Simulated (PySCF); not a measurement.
Gas-phase reaction: 3 SiI₂ + 3 HI ⇌ SiH₃I + 2 SiI₄

Method: PySCF energies plus ideal-gas RRHO corrections (1 bar). † marks an energy on the PBE0/def2-TZVP geometry and frequencies. MP2 and CCSD(T) freeze the core. All species are closed-shell singlets. B3LYP is the form with VWN-RPA correlation. I: scalar-relativistic def2 core potential, no spin-orbit coupling. MP2 isn't extrapolated to the basis-set limit; its ΔH°(298 K) is -610.5 kJ in def2-SVP and -680.6 kJ in def2-TZVPP. CCSD(T) isn't extrapolated to the basis-set limit. The harmonic model lacks anharmonicity and excited electronic states, which grow with temperature; levels with a mode under 35 cm⁻¹ are left out. Soft modes under 120 cm⁻¹ make the harmonic entropy rough for SiI₂, SiI₄.

ΔH° and ΔS° at 298 K: B3LYP/def2-TZVP† -497 kJ, -484 J/K; CCSD(T)/def2-SVP† -523 kJ, -484 J/K; M06-2X/def2-TZVP† -587 kJ, -484 J/K; MP2/def2-SVP† -611 kJ, -484 J/K.

Question: With the heat capacities included, give log10 K (1 bar) at 500, 600, 1800, 2000, 2500 K from B3LYP/def2-TZVP†, CCSD(T)/def2-SVP†, M06-2X/def2-TZVP†, MP2/def2-SVP†.

Answer: 
```
T (K)  B3LYP/def2-TZVP†  CCSD(T)/def2-SVP†  M06-2X/def2-TZVP†  MP2/def2-SVP†
-----  ----------------  -----------------  -----------------  -------------
500                26.7               29.4               36.1           38.6
600                18.1               20.4               25.9           28.0
1800               -9.7               -9.0               -7.1           -6.4
2000              -11.0              -10.4               -8.7           -8.1
2500              -13.3              -12.8              -11.4          -10.9
```
